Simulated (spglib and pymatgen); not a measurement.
Space group Cmcm (No. 63); a = 7.1495 Å, b = 10.5157 Å, c = 4.7743 Å, α = β = γ = 90.00°

```csv
atom,site,symmetry,x,y,z
Lu,4c,m2m,0.0000,0.3715,0.2500
Cd,4c,m2m,0.0000,0.1789,0.7500
Cd,8g,..m,0.2140,0.0972,0.2500
```

Q: Decompose the zone-centre vibrations into irreducible representations and say which are IR or Raman active.

A: Point group mmm, 8 atoms in the primitive cell, 24 modes. Γ = 4Ag + 4B1g + B2g + 3B3g + Au + 3B1u + 4B2u + 4B3u. Acoustic: B1u + B2u + B3u. IR active: 2B1u + 3B2u + 3B3u. Raman active: 4Ag + 4B1g + B2g + 3B3g. Silent: Au. (Labels as in phonopy's character tables, standard setting.)

Structure: Materials Project mp-11306, relaxed with DFT. By spglib and pymatgen, symprec 0.01 Å.
